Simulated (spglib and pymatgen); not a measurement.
Ca2V2O7: triclinic, a = 6.6774 Å, b = 6.9598 Å, c = 7.0358 Å, α = 85.82°, β = 63.85°, γ = 82.72°.

Problem. Give the spacings of the planes (010) and (3 -1 2) and the angle between them.

Solution. d(010) = 6.903 Å, d(3 -1 2) = 1.989 Å, angle between normals 114.0°; both lie in the zone [2 0 -3].

Problem. Compute d for (-1 3 2) and (122) and their interplanar angle.

Solution. d(-1 3 2) = 1.636 Å, d(122) = 2.563 Å, angle between normals 36.8°; both lie in the zone [2 4 -5].

Problem. Compute d for (-1 -2 3) and (332) and their interplanar angle.

Solution. d(-1 -2 3) = 1.576 Å, d(332) = 1.685 Å, angle between normals 108.6°; both lie in the zone [-13 11 3].

Structure: Materials Project mp-27614, relaxed with DFT. (spglib and pymatgen; tolerance 0.01 Å.)
